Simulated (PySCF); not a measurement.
Gas-phase reaction: 3 GeO + 3 GeF₄ ⇌ 6 GeF₂ + O₃

Energies from PySCF (xtb for GFN2), thermal terms from the rigid-rotor harmonic-oscillator model, ideal gas at 1 bar. † marks an energy on the PBE0/def2-TZVP geometry and frequencies; other levels use their own. CCSD(T) freezes the core. 6-31G* has spherical d functions here. All species are closed-shell singlets. Ge: all electrons, no relativistic terms. CCSD(T) isn't extrapolated to the basis-set limit; its ΔH°(298 K) is 766.5 kJ in def2-SVP and 770.7 kJ in def2-TZVPP. The harmonic model lacks anharmonicity and excited electronic states, which grow with temperature; levels with a mode under 35 cm⁻¹ are left out. Strong static correlation: O₃. Warning, large T1 diagnostic: GeO, O₃ (CCSD(T)/def2-TZVPP†).

```tsv
level	ΔE electronic, kJ	ΔH°(298 K), kJ	ΔS°(298 K), J/K	ΔG°(1400 K), kJ
CCSD(T)/def2-TZVPP†	786	771	283	397
GFN2-xTB	-99	-112	271	-467
HF/6-31G*	765	751	287	371
PBE0/def2-SVP†	617	602	283	229
PBE0/def2-TZVP	625	610	283	236
r2SCAN/def2-TZVP†	662	647	283	274
ωB97M-V/def2-TZVP†	628	612	283	239
ωB97X-V/def2-TZVP†	659	644	283	270
```
ΔH° is lowest at GFN2-xTB and highest at CCSD(T)/def2-TZVPP†. No reference value is set beside these.
